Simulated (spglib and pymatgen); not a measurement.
# KSmF4: one structure

The cell below is in an arbitrary setting: basis, origin, orientation and order of atoms are not standard.

```yaml
crystal:
  lattice:
    - [-9.02888, -7.82323, -12.11565]
    - [5.37834, -3.87033, 2.73018]
    - [-0.53251, -2.17381, 2.91551]
  atoms:
    - { symbol: F, position: [0.26506, 0.98536, 0.35637] }
    - { symbol: F, position: [0.88136, 0.10166, 0.85637] }
    - { symbol: F, position: [0.51537, 0.32165, 0.27039] }
    - { symbol: F, position: [0.35992, 0.71175, 0.72484] }
    - { symbol: F, position: [0.95641, 0.77593, 0.25715] }
    - { symbol: F, position: [0.19001, 0.50953, 0.75715] }
    - { symbol: F, position: [0.69001, 0.30185, 0.96483] }
    - { symbol: F, position: [0.63105, 0.93733, 0.77039] }
    - { symbol: F, position: [0.78650, 0.63833, 0.22484] }
    - { symbol: F, position: [0.28650, 0.36603, 0.49714] }
    - { symbol: F, position: [0.01537, 0.14045, 0.45159] }
    - { symbol: F, position: [0.85992, 0.43945, 0.99714] }
    - { symbol: F, position: [0.45641, 0.56825, 0.46483] }
    - { symbol: F, position: [0.76506, 0.97612, 0.36561] }
    - { symbol: F, position: [0.38136, 0.09242, 0.86561] }
    - { symbol: F, position: [0.13105, 0.75613, 0.95159] }
    - { symbol: K, position: [0.62048, 0.61358, 0.58357] }
    - { symbol: K, position: [0.12048, 0.05874, 0.13841] }
    - { symbol: K, position: [0.52594, 0.01904, 0.08357] }
    - { symbol: K, position: [0.02594, 0.46420, 0.63841] }
    - { symbol: Sm, position: [0.88319, 0.84752, 0.61234] }
    - { symbol: Sm, position: [0.26323, 0.72756, 0.11234] }
    - { symbol: Sm, position: [0.38319, 0.35022, 0.10964] }
    - { symbol: Sm, position: [0.76323, 0.23026, 0.60964] }
```

**Question.** Reduce this cell to its standard setting and name the space group.

**Answer.** Orthorhombic, point group mmm, Pearson symbol oP24; the primitive cell holds 24 atoms. Sites, in one of the equivalent choices of origin:

Space group Pnma (No. 62); a = 6.1523 Å, b = 3.6755 Å, c = 15.4322 Å, α = 90.00°, β = 90.00°, γ = 90.00°

| atom | site | symmetry | x | y | z |
|---|---|---|---|---|---|
| K | 4c | .m. | 0.2226 | 0.7500 | 0.2973 |
| Sm | 4c | .m. | 0.2487 | 0.2500 | 0.0600 |
| F | 4c | .m. | 0.4094 | 0.2500 | 0.1922 |
| F | 4c | .m. | 0.1038 | 0.7500 | 0.1332 |
| F | 4c | .m. | 0.3639 | 0.2500 | 0.4633 |
| F | 4c | .m. | 0.0046 | 0.7500 | 0.4418 |

Structure: Materials Project mp-17697, relaxed with DFT. Worked out with spglib and pymatgen to 0.01 Å.
